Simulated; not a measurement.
Reaction (SMILES): F/C=C/C(F)(F)F → F/C=C/[C](F)F + F atom (the C-F bond at the site shown breaks; other sites are not compared here)
Each molecule is optimised on its own at B3LYP-D3(BJ)/def2-TZVP, one conformer each, not searched for the lowest. Markedly spin-contaminated UHF reference, which strains HF, MP2 and, less, CCSD(T): F/C=C/[C](F)F.

Property: bond dissociation energy (electronic energy difference), in kcal/mol. Correlated levels leave the core frozen unless marked. UHF or UKS for open shells. Spin-orbit coupling is left out. No relativistic terms. CBS marks a two-point X^-3 extrapolation of the correlation energy; Hartree-Fock from the larger set.

```csv
level,program,bond dissociation energy (kcal/mol),minus last row
PBE-D4/def2-TZVPD,unnamed code + dftd4,117.1,-4.5
r2SCAN-D4/def2-TZVPD,unnamed code + dftd4,113.1,-8.5
PBE0/6-31G*,unnamed code,117.3,-4.3
PBE0-D3(BJ)/def2-TZVPD,unnamed code + dftd3,113.1,-8.5
PBE0/def2-QZVPP,unnamed code,112.8,-8.8
BHLYP-D4/def2-TZVPD,unnamed code + dftd4,106.5,-15.1
CAM-B3LYP/def2-TZVPD,unnamed code,115.2,-6.4
LC-wPBE-D3(BJ)/def2-TZVPD,unnamed code + dftd3,115.8,-5.8
MP2/6-31G,unnamed code,105.6,-16.0
"CCSD(T)/CBS(cc-pVTZ,cc-pVQZ)",unnamed code,121.6,0.0
```
